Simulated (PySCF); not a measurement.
Gas-phase reaction: BCl2OH + OH ⇌ BOCl + H2O + Cl

Method: PySCF energies plus ideal-gas RRHO corrections (1 bar). † marks an energy on the PBE0/def2-TZVP geometry and frequencies; other levels use their own. CCSD(T) freezes the core. 6-31G* has spherical d functions here. Open shells (unrestricted): OH (multiplicity 2), Cl (multiplicity 2); the rest are closed-shell singlets. Spin-orbit splitting is ignored; it lowers the true energy and changes the entropy of OH, Cl. BCl2OH: computed as isolated molecules; such fragments, hydroxides, amides, oligomers or adducts are transient or little studied in the gas. CCSD(T) isn't extrapolated to the basis-set limit.

```
level                ΔH°(298 K), kJ
-------------------  --------------
BLYP/def2-TZVP†                  58
CCSD(T)/def2-TZVPP†              87
HF/6-31G*                       127
M06-2X/def2-TZVP†               [?]
PBE0/def2-TZVP                  [?]
r2SCAN/def2-TZVP†               116
ωB97X-V/def2-TZVP†              [?]
```

Q: Some entries are withheld; supply them.

A: 
- M06-2X/def2-TZVP†, ΔH°(298 K), kJ: 104
- PBE0/def2-TZVP, ΔH°(298 K), kJ: 113
- ωB97X-V/def2-TZVP†, ΔH°(298 K), kJ: 109
